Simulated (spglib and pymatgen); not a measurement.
A powder of NdAlSi is tetragonal.

Simulated powder pattern, Cu Kα, λ = 1.54184 Å (kinematic, ideal powder, no thermal factors, no anomalous dispersion; the 18 strongest lines at most, above 1 %, up to 2θ = 90°):

| 2θ (°) | I/Imax (%) |
|---|---|
| 21.88 | 38 |
| 24.48 | 23 |
| 27.99 | 50 |
| 32.36 | 100 |
| 37.52 | 42 |
| 42.75 | 31 |
| 48.32 | 8.6 |
| 48.52 | 10.0 |
| 48.83 | 19 |
| 49.87 | 14 |
| 51.87 | 18 |
| 58.16 | 23 |
| 61.41 | 5.5 |
| 62.05 | 10 |
| 66.88 | 15 |
| 71.73 | 20 |
| 72.22 | 9.4 |
| 77.71 | 5.6 |

Task: What lattice and cell parameters give these lines?

Result: Centring I, a = 4.231 Å, b = 4.231 Å, c = 14.546 Å, α = 90.00°, β = 90.00°, γ = 90.00°. Lines: 21.88° (101), 24.48° (004), 27.99° (103), 32.36° (112), 37.52° (105), 42.75° (200), 48.32° (116), 48.52° (211), 48.83° (107), 49.87° (204), 51.87° (213), 58.16° (215), 61.41° (109), 62.05° (220), 66.88° (217), 71.73° (312), 72.22° (1 1 10), 77.71° (219). The structure behind the pattern has space group I4₁md (No. 109); the lines alone need not fix it.

The structure is the DFT-relaxed one (GGA, GGA+U or r2SCAN) of Materials Project entry mp-1220161. Analysis: spglib and pymatgen, 0.01 Å.
